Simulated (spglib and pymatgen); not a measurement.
```cif
data_Cl24Cs8Tl8
_chemical_formula_sum 'Cs8 Tl8 Cl24'
_space_group_name_H-M_alt 'Fm-3m'
_space_group_IT_number 225
_space_group_name_Hall '-F 4 2 3'
_cell_length_a 11.17159
_cell_length_b 11.17159
_cell_length_c 11.17159
_cell_angle_alpha 90.000
_cell_angle_beta 90.000
_cell_angle_gamma 90.000
loop_
_atom_site_label
_atom_site_type_symbol
_atom_site_symmetry_multiplicity
_atom_site_Wyckoff_symbol
_atom_site_fract_x
_atom_site_fract_y
_atom_site_fract_z
_atom_site_occupancy
Cs1 Cs 8 c 0.25000 0.25000 0.25000 1
Tl1 Tl 4 b 0.50000 0.50000 0.50000 1
Tl2 Tl 4 a 0.00000 0.00000 0.00000 1
Cl1 Cl 24 e 0.00000 0.00000 0.23330 1
```

Compute the powder pattern for neutron radiation (λ = 1.5401 Å).

Simulated powder pattern, neutron, λ = 1.5401 Å (kinematic, ideal powder, no thermal factors, coherent scattering alone; the 30 strongest lines at most, above 1 %, up to 2θ = 90°):

```tsv
2θ (°)	d (Å)	I/Imax (%)	hkl
13.71	6.450	3.5	(111)
15.85	5.586	38	(200)
22.48	3.950	5.6	(220)
27.63	3.225	61	(222)
32.01	2.793	100	(400)
34.97	2.563	4.6	(331)
35.91	2.498	28	(420)
41.98	2.150	10.0	(511)+(333)
45.90	1.975	100	(440)
48.86	1.862	20	(442)+(600)
51.69	1.766	4.3	(620)
54.42	1.684	47	(622)
57.05	1.612	45	(444)
58.98	1.564	10	(551)+(711)
59.61	1.549	15	(640)
62.10	1.493	4.9	(642)
63.94	1.454	13	(731)+(553)
66.93	1.396	26	(800)
68.70	1.365	9.5	(733)
69.28	1.355	17	(644)+(820)
73.30	1.290	4.0	(555)+(751)
73.87	1.281	26	(662)
76.13	1.249	83	(840)
77.80	1.226	7.4	(911)+(753)
78.36	1.219	8.9	(842)
82.23	1.171	3.4	(931)
84.97	1.140	71	(844)
86.60	1.123	7.4	(771)+(755)
87.15	1.117	10	(860)+(10 0 0)
89.33	1.095	5.5	(10 2 0)+(862)
```

Coordinates from mp-1112176 of the Materials Project (computed, not measured). (spglib and pymatgen; tolerance 0.01 Å.)
